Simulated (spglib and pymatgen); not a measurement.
**CaCu₃O₄ structure problem**

Space group Pm-3n (No. 223); a = 5.542 Å, b = 5.542 Å, c = 5.542 Å, α = 90.00°, β = 90.00°, γ = 90.00°

```json
[
 {"atom": "Ca", "site": "2a", "symmetry": "m-3.", "x": "0.0000", "y": "0.0000", "z": "0.0000"},
 {"atom": "Cu", "site": "6d", "symmetry": "-4m.2", "x": "0.0000", "y": "0.2500", "z": "0.5000"},
 {"atom": "O", "site": "8e", "symmetry": ".32", "x": "0.2500", "y": "0.2500", "z": "0.2500"}
]
```

Question: List the spots of the zero-order Laue zone for the beam along [010].

Answer: one of each Friedel pair, out to 0.72 1/Å (kinematic intensities, thin crystal, no double diffraction; above 0.5 % of the strongest):

```tsv
hkl	g (1/Å)	d (Å)	I (%)
101	0.255	3.919	0.9
1 0 -1	0.255	3.919	0.9
200	0.361	2.771	1.2
002	0.361	2.771	1.2
201	0.403	2.478	33
2 0 -1	0.403	2.478	33
102	0.403	2.478	33
1 0 -2	0.403	2.478	33
202	0.510	1.959	17
2 0 -2	0.510	1.959	17
302	0.651	1.537	16
3 0 -2	0.651	1.537	16
203	0.651	1.537	16
2 0 -3	0.651	1.537	16
400	0.722	1.385	100
004	0.722	1.385	100
```

Structure: Materials Project mp-1147653, relaxed with DFT. (spglib and pymatgen; tolerance 0.01 Å.)
